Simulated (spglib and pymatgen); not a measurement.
**Ba4Br6O: a form to analyse**

A powder of Ba4Br6O is hexagonal.

Simulated powder pattern, Cu Kα, λ = 1.54184 Å (kinematic, ideal powder, no thermal factors, no anomalous dispersion; the 18 strongest lines at most, above 1 %, up to 2θ = 90°):

```tsv
2θ (°)	I/Imax (%)
9.77	26
19.62	12
22.25	20
22.58	42
28.38	72
29.83	100
31.70	65
34.32	70
34.51	29
35.12	26
39.24	28
41.28	14
47.41	19
51.78	16
53.08	13
55.75	14
56.16	29
65.45	20
```

Question: Index the lines and give the lattice centring and cell parameters.

Answer: Centring P, a = 10.4516 Å, b = 10.4516 Å, c = 7.9914 Å, α = 90.00°, β = 90.00°, γ = 120.00°. Lines: 9.77° (1 0 -1 0), 19.62° (2 0 -2 0), 22.25° (0002), 22.58° (2 0 -2 1), 28.38° (2 1 -3 1), 29.83° (2 0 -2 2), 31.70° (3 0 -3 1), 34.32° (2 2 -4 0), 34.51° (2 1 -3 2), 35.12° (1 0 -1 3), 39.24° (2 0 -2 3), 41.28° (2 2 -4 2), 47.41° (4 1 -5 1), 51.78° (5 0 -5 1), 53.08° (2 1 -3 4), 55.75° (5 0 -5 2), 56.16° (3 2 -5 3), 65.45° (5 2 -7 1). The structure behind the pattern has space group P6₃mc (No. 186); the lines alone need not fix it.

Structure: Materials Project mp-555218, relaxed with DFT. (spglib and pymatgen; tolerance 0.01 Å.)
